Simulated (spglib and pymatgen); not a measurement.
```cif
data_Ca6O18Si6
_chemical_formula_sum 'Ca6 Si6 O18'
_space_group_name_H-M_alt 'P-1'
_space_group_IT_number 2
_space_group_name_Hall '-P 1'
_cell_length_a 7.08438
_cell_length_b 7.32527
_cell_length_c 7.93316
_cell_angle_alpha 103.398
_cell_angle_beta 95.281
_cell_angle_gamma 90.049
loop_
_atom_site_label
_atom_site_type_symbol
_atom_site_symmetry_multiplicity
_atom_site_Wyckoff_symbol
_atom_site_fract_x
_atom_site_fract_y
_atom_site_fract_z
_atom_site_occupancy
Ca1 Ca 2 i 0.47080 0.24930 0.49480 1
Ca2 Ca 2 i 0.23630 0.07010 0.79560 1
Ca3 Ca 2 i 0.76070 0.42340 0.20000 1
Si1 Si 2 i 0.05700 0.72340 0.39700 1
Si2 Si 2 i 0.26950 0.95390 0.18490 1
Si3 Si 2 i 0.26910 0.38780 0.18470 1
O1 O 2 i 0.09300 0.51250 0.27230 1
O2 O 2 i 0.09400 0.87100 0.27100 1
O3 O 2 i 0.22710 0.17920 0.21950 1
O4 O 2 i 0.16950 0.27360 0.59730 1
O5 O 2 i 0.73620 0.13290 0.01960 1
O6 O 2 i 0.73470 0.62700 0.01860 1
O7 O 2 i 0.46390 0.46370 0.30330 1
O8 O 2 i 0.53500 0.06320 0.69830 1
O9 O 2 i 0.79940 0.23160 0.42890 1
```

Task: How many optical modes are there at Γ, of which symmetry, and which show in IR and Raman spectra?

Result: Point group -1, 30 atoms in the primitive cell, 90 modes. Γ = 45Ag + 45Au. Acoustic: 3Au. IR active: 42Au. Raman active: 45Ag. Silent: none. (Labels as in phonopy's character tables, standard setting.)

Structure: Materials Project mp-4429, relaxed with DFT. Worked out with spglib and pymatgen to 0.01 Å.
